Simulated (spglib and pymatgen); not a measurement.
Space group Fm-3m (No. 225); a = b = c = 10.143 Å, α = β = γ = 90.00°

```csv
atom,site,symmetry,x,y,z
Cs,4b,m-3m,0.5000,0.5000,0.5000
Cs,8c,-43m,0.2500,0.2500,0.2500
Ce,4a,m-3m,0.0000,0.0000,0.0000
F,24e,4m.m,0.0000,0.0000,0.2248
```

Problem. List the strongest reflections for Cu Kα radiation (λ = 1.54184 Å).

Solution. Simulated powder pattern, Cu Kα, λ = 1.54184 Å (kinematic, ideal powder, no thermal factors, no anomalous dispersion; the 30 strongest lines at most, above 1 %, up to 2θ = 90°):

```csv
2θ (°),I/Imax (%),hkl
17.49,1.3,(200)
24.83,100,(220)
30.53,2.0,(222)
35.40,34,(400)
43.72,43,(422)
50.93,22,(440)
57.46,21,(620)
63.55,7.2,(444)
69.33,23,(642)
74.89,3.3,(800)
80.32,11,(822)+(660)
85.65,9.1,(840)
```

Coordinates from mp-632715 of the Materials Project (computed, not measured). Worked out with spglib and pymatgen to 0.01 Å.
